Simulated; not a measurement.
H2AlBF, SMILES `[BH2][Al-][F]` (near-degenerate singlet) (charge -1, multiplicity 1). This singlet lies within 0.05 eV of the relaxed triplet at the level B3LYP/aug-cc-pVTZ // PBE0-D3(BJ)/def2-TZVPD.

Method: LC-ωPBE/aug-cc-pVTZ // PBE0-D3(BJ)/def2-TZVPD.

Input for the program:
```yaml
crystal:
  periodic: [false, false, false]
  atoms:
    - { symbol: B, position_ang: [-0.811096, 0.135296, -0.16791] }
    - { symbol: Al, position_ang: [1.11776, -0.258498, 0.443503] }
    - { symbol: F, position_ang: [2.603941, -0.119229, -0.383087] }
    - { symbol: H, position_ang: [-1.364065, 1.075104, 0.379448] }
    - { symbol: H, position_ang: [-1.546539, -0.832673, -0.271957] }
basis:
  gaussian: { orbitals: aug-cc-pVTZ }
hamiltonian:
  xc: lc_wpbe
total_charge: -1
```

Output:

```
Functional definition: LC-wPBE
921 factors; their error is unknown
445 factors; integrals over basis functions are off by at most 4.1e-5 eV
mean field evaluation 1: about -10016.2394 eV, gradient 3.4e1 eV
mean field evaluation 2: about -10017.2728 eV, gradient 3.7e1 eV
mean field evaluation 4: about -10020.3160 eV, gradient 2.7e0 eV
mean field evaluation 8: about -10020.3969 eV, gradient 2.2e-1 eV
mean field evaluation 16: about -10020.3752 eV, gradient 3.4e-4 eV
mean field -10020.37517849 eV, -368.2419957553 hartree, gradient 3.2e-5 eV, S^2 0.000000; 0 other end points of the search recorded, 0 dependent functions left out
reference -10020.37517850 eV, -368.2419957556 hartree; 15, 15 occupied and 173, 173 virtual orbitals, 921 factors
Total energy: -10020.37517850 eV, -368.2419957556 hartree
```
